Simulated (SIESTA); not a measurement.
## Input and output of a self-consistent single point for RuPt (P1, 2 atoms in the cell) (SIESTA)

Method of the run: GGA PBEsol, numerical atomic orbitals DZP, PseudoDojo PBEsol standard norm-conserving potentials (rewritten from UPF to PSML) (SIESTA).

Input as run:

```
# files in the folder: Ru.psml Pt.psml (PseudoDojo PBEsol standard)
SystemName  RuPt
SystemLabel rupt

NumberOfAtoms                2
NumberOfSpecies              2
%block ChemicalSpeciesLabel
  1 44 Ru
  2 78 Pt
%endblock ChemicalSpeciesLabel
LatticeConstant              1.0 Bohr
%block LatticeVectors
     5.189811548    0.000000000    0.000000000
     0.000000000    5.189811548    0.000000000
     0.000000000    0.000000000    7.398032114
%endblock LatticeVectors
AtomicCoordinatesFormat      ScaledCartesian
%block AtomicCoordinatesAndAtomicSpecies
    -0.108669464    0.011858719    0.015114180  1
     2.703575238    2.583047055    3.683901877  2
%endblock AtomicCoordinatesAndAtomicSpecies

XC.functional                GGA
XC.authors                   PBEsol
PAO.BasisSize                DZP
PAO.EnergyShift              0.005 Ry
MeshCutoff                   300 Ry
%block kgrid.MonkhorstPack
    9   0   0  0.0
    0   9   0  0.0
    0   0   6  0.0
%endblock kgrid.MonkhorstPack
OccupationFunction           FD
ElectronicTemperature        0.1 eV

MaxSCFIterations             150
SCF.Mixer.Method             Pulay
SCF.Mixer.Weight             0.1
SCF.Mixer.History            8
SCF.DM.Tolerance             1.0E-04
Diag.ParallelOverK           true
WriteForces                  true
```

The program printed (abridged):

```
reinit: Reading from file input.fdf

reinit: System Name: RuPt
reinit: System Label: rupt

coor:   Atomic-coordinates input format  =     Cartesian coordinates
coor:                                          (in units of alat)

siesta: Atomic coordinates (Bohr) and species
siesta:     -0.10867   0.01186   0.01511  1        1
siesta:      2.70358   2.58305   3.68390  2        2

siesta: System type = bulk

initatomlists: Number of atoms, orbitals, and projectors:      2    38    50

siesta: ******************** Simulation parameters ****************************
redata: Spin configuration                          = none
redata: Time-Reversal Symmetry                      = T
redata: Number of Atomic Species                    =        2
redata: Mesh Cutoff                                 =   300.0000 Ry
redata: Net charge of the system                    =     0.0000 |e|
redata: Min. number of SCF Iter                     =        0
redata: Max. number of SCF Iter                     =      150
redata: SCF convergence failure will abort job
redata: SCF mix quantity                            = Hamiltonian
redata: Mix DM or H after convergence               =   F
redata: Recompute H after scf cycle                 =   F
redata: Mix DM in first SCF step                    =   T
redata: No kicks to SCF
redata: DM Mixing Weight for Kicks                  =     0.5000
redata: Require Harris convergence for SCF          =   F
redata: Harris energy tolerance for SCF             =     0.000100 eV
redata: Require DM convergence for SCF              =   T
redata: DM tolerance for SCF                        =     0.000100
redata: Require EDM convergence for SCF             =   F
redata: EDM tolerance for SCF                       =     0.001000 eV
redata: Require H convergence for SCF               =   T
redata: Hamiltonian tolerance for SCF               =     0.001000 eV
redata: Require (free) Energy convergence for SCF   =   F
redata: (free) Energy tolerance for SCF             =     0.000100 eV
redata: Using DFT-D3 dispersion                     =   F
redata: Using Saved Data (generic)                  =   F
redata: Method of Calculation                       = Diagonalization
redata: Electronic Temperature                      =  1160.4518 K
redata: Number of TDED substeps                     =        3
redata: Dynamics option                             = Single-point calculation
redata: Save all siesta data in one NC              =   F
redata: ***********************************************************************

%block SCF.Mixers
  Pulay
%endblock SCF.Mixers

%block SCF.Mixer.Pulay
  # Mixing method
  method pulay
  variant stable

  # Mixing options
  weight 0.1000
  weight.linear 0.1000
  history 8
%endblock SCF.Mixer.Pulay

DM_history_depth set to one: no extrapolation allowed by default for geometry relaxation
Size of DM history Fstack: 1
Total number of electrons:    34.000000
Total ionic charge:    34.000000

* ProcessorY, Blocksize:    1  39

* Orbital distribution balance (max,min):    38    38

k-point displ. along   3 input, could be:     0.00    0.50
 Kpoints in:          270 . Kpoints trimmed:          248

siesta: k-grid: Number of k-points = 248
siesta: k-points from Monkhorst-Pack grid
siesta: k-cutoff (effective) =    11.745 Ang
siesta: k-point supercell and displacements
siesta: k-grid:     9     0     0      0.000
siesta: k-grid:     0     9     0      0.000
siesta: k-grid:     0     0     6      0.000

diag: Algorithm                                     = D&C
diag: Parallel over k                               =   F
diag: Use parallel 2D distribution                  =   F
diag: Parallel block-size                           = 39
diag: Parallel distribution                         =     1 x     1
diag: Used triangular part                          = Lower
diag: Absolute tolerance                            =  0.100E-15
diag: Orthogonalization factor                      =  0.100E-05
diag: Memory factor                                 =  1.0000

superc: Internal auxiliary supercell:     7 x     7 x     5  =     245
superc: Number of atoms, orbitals, and projectors:    490   9310  12250

                        Single-point calculation

superc: Internal auxiliary supercell:     7 x     7 x     5  =     245
superc: Number of atoms, orbitals, and projectors:    490   9310  12250

outcell: Unit cell vectors (Ang):
        2.746330    0.000000    0.000000
        0.000000    2.746330    0.000000
        0.000000    0.000000    3.914870

outcell: Cell vector modules (Ang)   :    2.746330    2.746330    3.914870
outcell: Cell angles (23,13,12) (deg):     90.0000     90.0000     90.0000
outcell: Cell volume (Ang**3)        :     29.5272
new_DM -- step:     1
Initializing Density Matrix...

Attempting to read DM from file... Failed...
DM filled with atomic data:

InitMesh: MESH = 30 x 30 x 48 = 43200
InitMesh: Mesh cutoff (required, used) =   300.000   329.791 Ry

stepf: Fermi-Dirac step function

        iscf     Eharris(eV)        E_KS(eV)     FreeEng(eV)     dDmax    Ef(eV) dHmax(eV)
   scf:    1    -6270.970504    -6293.714129    -6293.778987  1.007991 -1.593142 15.107285
   scf:    2    -6300.168168    -6297.946842    -6298.029120  0.368235 -1.901665  7.333741
   scf:    3    -6299.875289    -6299.023788    -6299.115051  0.218270 -2.324675  4.578543
   scf:    4    -6300.430121    -6300.037189    -6300.138585  0.399190 -3.493028  0.799122
   scf:    5    -6299.951650    -6300.048229    -6300.151514  0.055557 -3.495308  0.714993
   scf:    6    -6300.057662    -6300.070948    -6300.173673  0.031310 -3.512250  0.187399
   scf:    7    -6300.072279    -6300.071659    -6300.174475  0.001802 -3.514762  0.146637
   scf:    8    -6300.072957    -6300.072694    -6300.175724  0.006721 -3.519669  0.029481
   scf:    9    -6300.072684    -6300.072689    -6300.175721  0.000279 -3.521542  0.027897
   scf:   10    -6300.072679    -6300.072710    -6300.175766  0.001415 -3.520349  0.003487
   scf:   11    -6300.072722    -6300.072716    -6300.175766  0.000249 -3.520535  0.001064
   scf:   12    -6300.072719    -6300.072718    -6300.175766  0.000036 -3.520413  0.000089

SCF Convergence by DM+H criterion
max |DM_out - DM_in|         :     0.0000357635
max |H_out - H_in|      (eV) :     0.0000885315
SCF cycle converged after 12 iterations

Using DM_out to compute the final energy and forces

siesta: E_KS(eV) =            -6300.0727

siesta: E_KS - E_eggbox =     -6300.0727

siesta: Atomic forces (eV/Ang):
     1    0.702329   -0.068284   -0.184589
     2   -0.694392    0.075909    0.182890
   Tot    0.007937    0.007625   -0.001699
   Max    0.702329
   Res    0.419005    sqrt( Sum f_i^2 / 3N )
   Max    0.702329    constrained

Stress tensor Voigt[x,y,z,yz,xz,xy] (kbar):       92.59       88.25       88.45       -0.70        4.33        1.98
(Free)E + p*V (eV/cell)    -6301.8301
Target enthalpy (eV/cell)    -6300.1758

siesta: Program's energy decomposition (eV):
siesta: Ebs     =     -1105.448104
siesta: Eions   =      9072.740956
siesta: Ena     =      1494.587140
siesta: Ekin    =      1892.416892
siesta: Enl     =       420.987979
siesta: Eso     =         0.000000
siesta: Edftu   =         0.000000
siesta: DEna    =        65.715099
siesta: DUscf   =         2.034143
siesta: DUext   =         0.000000
siesta: Ex      =     -1029.387051
siesta: Ec      =       -73.685963
siesta: Exc     =     -1103.073014
siesta: Eharris =     -6300.072719
siesta: Etot    =     -6300.072718
siesta: FreeEng =     -6300.175766

siesta: Atomic forces (eV/Ang):
siesta:      1    0.702329   -0.068284   -0.184589
siesta:      2   -0.694392    0.075909    0.182890
siesta: ----------------------------------------
siesta:    Tot    0.007937    0.007625   -0.001699

siesta: Stress tensor (static) (eV/Ang**3):
siesta:     0.057792    0.001233    0.002704
siesta:     0.001233    0.055080   -0.000435
siesta:     0.002704   -0.000435    0.055207

siesta: Cell volume =         29.527235 Ang**3

siesta: Pressure (static):
siesta:                Solid            Molecule  Units
siesta:          -0.00061020         -0.00053834  Ry/Bohr**3
siesta:          -0.05602627         -0.04942819  eV/Ang**3
siesta:         -89.76398622        -79.19268483  kBar
```

The run converged in 12 iterations.

The starting cell comes from a database of computed structures (which also holds hypothetical and non-ambient phases and stackings), without a prior relaxation at this level. Its atoms were displaced at random from the sites of space group no. 123. Spin polarisation is off. Values carry the incompleteness of an atom-centred basis. With a pressure of about -9 GPa the cell is away from its equilibrium volume at this level.

Cost on one core of a shared machine: roughly 30 s.
